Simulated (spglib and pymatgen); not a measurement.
Space group Pm-3m (No. 221); a = b = c = 4.0039 Å, α = β = γ = 90.00°

```json
[
 {"atom": "Mn", "site": "3d", "symmetry": "4/mm.m", "x": "0.0000", "y": "0.0000", "z": "0.5000"},
 {"atom": "Sn", "site": "1b", "symmetry": "m-3m", "x": "0.5000", "y": "0.5000", "z": "0.5000"},
 {"atom": "H", "site": "1a", "symmetry": "m-3m", "x": "0.0000", "y": "0.0000", "z": "0.0000"}
]
```

Compute the powder pattern for Cu Kα radiation (λ = 1.54184 Å).

Simulated powder pattern, Cu Kα, λ = 1.54184 Å (kinematic, ideal powder, no thermal factors, no anomalous dispersion; the 30 strongest lines at most, above 1 %, up to 2θ = 90°):

```json
[
 {"2θ (°)": "22.20", "d (Å)": "4.004", "I/Imax (%)": "14", "hkl": "(100)"},
 {"2θ (°)": "31.60", "d (Å)": "2.831", "I/Imax (%)": "14", "hkl": "(110)"},
 {"2θ (°)": "38.96", "d (Å)": "2.312", "I/Imax (%)": "100", "hkl": "(111)"},
 {"2θ (°)": "45.30", "d (Å)": "2.002", "I/Imax (%)": "49", "hkl": "(200)"},
 {"2θ (°)": "51.00", "d (Å)": "1.791", "I/Imax (%)": "6.7", "hkl": "(210)"},
 {"2θ (°)": "56.28", "d (Å)": "1.635", "I/Imax (%)": "5.4", "hkl": "(211)"},
 {"2θ (°)": "65.99", "d (Å)": "1.416", "I/Imax (%)": "29", "hkl": "(220)"},
 {"2θ (°)": "70.57", "d (Å)": "1.335", "I/Imax (%)": "3.3", "hkl": "(221)+(300)"},
 {"2θ (°)": "75.02", "d (Å)": "1.266", "I/Imax (%)": "2.4", "hkl": "(310)"},
 {"2θ (°)": "79.37", "d (Å)": "1.207", "I/Imax (%)": "33", "hkl": "(311)"},
 {"2θ (°)": "83.67", "d (Å)": "1.156", "I/Imax (%)": "9.6", "hkl": "(222)"},
 {"2θ (°)": "87.93", "d (Å)": "1.110", "I/Imax (%)": "1.6", "hkl": "(320)"}
]
```

Coordinates from mp-1210555 of the Materials Project (computed, not measured). Worked out with spglib and pymatgen to 0.01 Å.
